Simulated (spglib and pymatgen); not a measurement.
```
Gd(Tl3Te2)3
1.0
   -4.42915     4.42915     6.53254
    4.42915    -4.42915     6.53254
    4.42915     4.42915    -6.53254
Gd Tl Te
1 9 6
Direct
  0.00000   0.00000   0.00000
  0.50000   0.50000   0.00000
  0.31335   0.79958   0.79415
  0.68665   0.20042   0.20585
  0.79958   0.00543   0.48623
  0.20042   0.99457   0.51377
  0.00543   0.51920   0.20585
  0.99457   0.48080   0.79415
  0.51920   0.31335   0.51377
  0.48080   0.68665   0.48623
  0.23586   0.23586   0.00000
  0.76414   0.76414   0.00000
  0.32239   0.84938   0.17177
  0.67761   0.15062   0.82823
  0.84938   0.67761   0.52699
  0.15062   0.32239   0.47301
```

Q: Compute the reciprocal basis b1, b2, b3 (a_i·b_j = 2π δ_ij).

A: rows in 1/Å:
```
0.0000  0.7093  0.4809
0.7093  0.0000  0.4809
0.7093  0.7093  0.0000
```

Zone volume 0.4839 Å⁻³.

Q: Reduce the Γ-centred 6×6×6 Monkhorst–Pack mesh by symmetry and time reversal: how many points are left?

A: 36 of 216.

The structure is the DFT-relaxed one (GGA, GGA+U or r2SCAN) of Materials Project entry mp-1188567. Worked out with spglib and pymatgen to 0.01 Å.
